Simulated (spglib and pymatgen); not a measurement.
```cif
data_Cr4Gd8O28Sb4
_chemical_formula_sum 'Gd8 Cr4 Sb4 O28'
_space_group_name_H-M_alt 'Imma'
_space_group_IT_number 74
_space_group_name_Hall '-I 2b 2'
_cell_length_a 7.25720
_cell_length_b 7.30179
_cell_length_c 10.23554
_cell_angle_alpha 90.000
_cell_angle_beta 90.000
_cell_angle_gamma 90.000
loop_
_atom_site_label
_atom_site_type_symbol
_atom_site_symmetry_multiplicity
_atom_site_Wyckoff_symbol
_atom_site_fract_x
_atom_site_fract_y
_atom_site_fract_z
_atom_site_occupancy
Gd1 Gd 4 c 0.25000 0.25000 0.25000 1
Gd2 Gd 4 a 0.00000 0.00000 0.00000 1
Cr1 Cr 4 d 0.25000 0.25000 0.75000 1
Sb1 Sb 4 b 0.00000 0.00000 0.50000 1
O1 O 4 e 0.00000 0.75000 0.16390 1
O2 O 4 e 0.00000 0.25000 0.42110 1
O3 O 16 j 0.20190 0.04080 0.62570 1
O4 O 4 e 0.00000 0.25000 0.12750 1
```

Q: Describe the stacking of atomic layers parallel to (001) and the surface mesh of an ideal cut.

A: Surface mesh 7.257 Å × 7.302 Å, angle 90.0°, area 52.99 Å². The stacking repeats (up to a lateral shift) every 5.118 Å. Layers (atoms within 0.1 Å grouped), per mesh:

```json
[
 {"layer": "1", "height (Å)": "0.00", "atoms": "Cr2 Gd2", "formal charge": "+12", "gap to next (Å)": "0.88"},
 {"layer": "2", "height (Å)": "0.88", "atoms": "O", "formal charge": "-2", "gap to next (Å)": "0.39"},
 {"layer": "3", "height (Å)": "1.27", "atoms": "O5", "formal charge": "-10", "gap to next (Å)": "0.48"},
 {"layer": "4", "height (Å)": "1.75", "atoms": "O", "formal charge": "-2", "gap to next (Å)": "0.81"},
 {"layer": "5", "height (Å)": "2.56", "atoms": "Gd2 Sb2", "formal charge": "+16", "gap to next (Å)": "0.81"},
 {"layer": "6", "height (Å)": "3.37", "atoms": "O", "formal charge": "-2", "gap to next (Å)": "0.48"},
 {"layer": "7", "height (Å)": "3.85", "atoms": "O5", "formal charge": "-10", "gap to next (Å)": "0.39"},
 {"layer": "8", "height (Å)": "4.24", "atoms": "O", "formal charge": "-2", "gap to next (Å)": "0.88"}
]
```

With formal charges Gd +3, Cr +3, Sb +5, O -2: every repeat unit of whole layers carries a dipole, Tasker type III (polar); the ideal cut needs charge compensation.

Coordinates from mp-1224730 of the Materials Project (computed, not measured). Analysis: spglib and pymatgen, 0.01 Å.
